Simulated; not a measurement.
Potential energy curve for SH, doublet.

- UHF/aug-cc-pVDZ
- UMP2 = MP2 on UHF/aug-cc-pVDZ, frozen core
- UCCSD = CCSD on UHF/aug-cc-pVDZ, frozen core
- UCCSD(T) = unnamed code with CCSD(T) on UHF/aug-cc-pVDZ, frozen core
- CASSCF(7,5)/aug-cc-pVDZ
- MRCISD+Q = FIC MRCISD+Q on CASSCF(7,5)/aug-cc-pVDZ, frozen core
- NEVPT2 = unnamed code with SC NEVPT2 on CASSCF(7,5)/aug-cc-pVDZ, frozen core
- NEVPT4(SD) = FIC NEVPT4(SD) on CASSCF(7,5)/aug-cc-pVDZ, frozen core run with an electronic-structure code
- UCCSDT = CCSDT on UHF/aug-cc-pVDZ, frozen core
- UCCSDT(Q) = CCSDT(Q) on UHF/aug-cc-pVDZ, frozen core
- UKS-B3LYP = unrestricted B3LYP/aug-cc-pVDZ
- UKS-BLYP = unrestricted BLYP/aug-cc-pVDZ run with an electronic-structure code
- UKS-PBE = unrestricted PBE/aug-cc-pVDZ run with an electronic-structure code
- FCI = full CI/aug-cc-pVDZ, frozen core

All curves are set to zero at 1.37 Å and compared with full CI in the same basis at 1.37, 1.42, 1.47, 1.55, 1.63, 1.73, 1.82, 2.00, 2.20, 2.40, 2.66, 2.98, 3.43, 3.97, 4.59 Å.

### Question
Which method stays most parallel to full CI over these points, and which least?

### Answer
UCCSDT(Q) has the smallest spread and UHF the largest. In order (kcal/mol): UCCSDT(Q) 0.12, UCCSDT 0.35, MRCISD+Q 0.49, NEVPT4(SD) 0.56, NEVPT2 2.05, UCCSD(T) 2.73, UCCSD 4.38, UKS-B3LYP 5.61, UKS-PBE 7.01, UKS-BLYP 7.62, CASSCF(7,5) 9.61, UMP2 14.76, UHF 27.90.

Errors against full CI at some of the points (kcal/mol):

| method | 1.73 Å | 2.00 Å | 2.66 Å | 3.43 Å | 4.59 Å |
|---|---|---|---|---|---|
| UCCSDT(Q) | 0.0 | 0.0 | 0.0 | 0.1 | -0.1 |
| UCCSDT | 0.1 | 0.2 | 0.2 | 0.1 | -0.1 |
| MRCISD+Q | 0.1 | 0.1 | -0.2 | -0.4 | -0.4 |
| NEVPT4(SD) | 0.0 | 0.0 | -0.3 | -0.5 | -0.6 |
| NEVPT2 | -0.5 | -0.7 | -1.5 | -1.9 | -2.0 |
| UCCSD(T) | 0.2 | 1.0 | 2.2 | 0.2 | -0.2 |
| UCCSD | 0.8 | 2.3 | 1.9 | -0.7 | -1.1 |
| UKS-B3LYP | 0.4 | 2.6 | 5.2 | 5.4 | 5.6 |
| UKS-PBE | -1.2 | 0.1 | 4.9 | 5.5 | 5.8 |
| UKS-BLYP | -2.2 | -1.9 | 2.9 | 4.7 | 5.2 |
| CASSCF(7,5) | -1.8 | -3.7 | -7.7 | -9.3 | -9.6 |
| UMP2 | 3.4 | 12.2 | 1.8 | -2.1 | -2.5 |
| UHF | 5.5 | 3.0 | -15.9 | -21.0 | -21.7 |

The unrestricted determinant behind UHF, UMP2, UCCSD, UCCSD(T), UCCSDT, UCCSDT(Q) is spin-contaminated at 1.82 to 4.59 Å (<S²> up to 1.8, against 0.75 for a pure doublet). The unrestricted determinant behind UKS-B3LYP is spin-contaminated at 2.20 to 4.59 Å (<S²> up to 1.8, against 0.75 for a pure doublet). The unrestricted determinant behind UKS-BLYP is spin-contaminated at 2.40 to 4.59 Å (<S²> up to 1.7, against 0.75 for a pure doublet). The unrestricted determinant behind UKS-PBE is spin-contaminated at 2.40 to 4.59 Å (<S²> up to 1.8, against 0.75 for a pure doublet).
